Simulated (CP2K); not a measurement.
# Convergence test for Ti3W (P1, 8 atoms in the cell)

```xyz
8
Lattice="5.0849 0.0000 0.0000 0.0000 5.0849 0.0000 0.0000 0.0000 5.0849" Properties=species:S:1:pos:R:3 pbc="T T T"
Ti     1.3030     0.0476     2.5604
Ti     3.7717     0.0021     2.5749
Ti     0.0413     2.4940     1.2306
Ti     0.0572     2.5362     3.8409
Ti     2.5289     1.3218    -0.0672
Ti     2.4631     3.7785     0.0046
W      0.0316     0.0178     0.0620
W      2.5154     2.5142     2.5061
```

Level of theory: PBE, GPW, DZVP-MOLOPT-SR-GTH basis, GTH-PBE potentials (GTH_POTENTIALS) (CP2K).

The starting cell was generated: these elements placed on a structure prototype, without a prior relaxation; it need not be a known phase or ordering of this composition. Its atoms were displaced at random from the sites of space group no. 223. Spin polarisation is off. Values carry the incompleteness of an atom-centred basis. In the base run, with a pressure of about 4 GPa the cell is away from its equilibrium volume at this level. Without a gap this mesh is coarse (it stands for a supercell whose shortest vector is 15 Å).

Held fixed: CUTOFF = 600 Ry; REL_CUTOFF = 50 Ry; SMEAR/METHOD = MARZARI_VANDERBILT; SIGMA = 0.272 eV; KPOINTS/SCHEME = MONKHORST-PACK 3 3 3; XC_FUNCTIONAL = PBE; Ti/BASIS_SET = DZVP-MOLOPT-SR-GTH; Ti/POTENTIAL = GTH-PBE-q12; W/BASIS_SET = DZVP-MOLOPT-SR-GTH; W/POTENTIAL = GTH-PBE-q14; METHOD = GPW; EPS_DEFAULT = 1e-10; NGRIDS = 5; SCF_GUESS = ATOMIC; MAX_SCF = 100; ADDED_MOS = 17; MIXING/METHOD = BROYDEN_MIXING; MIXING/ALPHA = 0.3; MIXING/NBUFFER = 12.

ΔF is the free energy per atom less that of the last row (1e-12).

```csv
EPS_SCF,ΔF (meV/atom),pressure (GPa),largest force (eV/Å),iterations,rough core time (s)
0.1,63.0,7.45,0.731,2,40
0.01,0.76,3.87,0.541,5,70
0.001,0.00,4.04,0.555,8,90
0.0001,0.00,4.04,0.555,11,100
1e-05,0.00,4.04,0.555,13,100
1e-06,0.00,4.04,0.555,16,100
1e-08,0.00,4.04,0.555,21,200
1e-10,0.00,4.04,0.555,28,200
1e-12,0.00,4.04,0.555,36,300
```

Largest force within 0.02 eV/Å of the last row: from EPS_SCF = 0.01 on; the one before it is off by 0.18 eV/Å. The value it settles on is 0.555 eV/Å at this level of theory and with the other settings as held.

Pressure within 0.2 GPa of the last row: from EPS_SCF = 0.01 on; the one before it is off by 3.4 GPa. The value it settles on is 4.0 GPa at this level of theory and with the other settings as held.
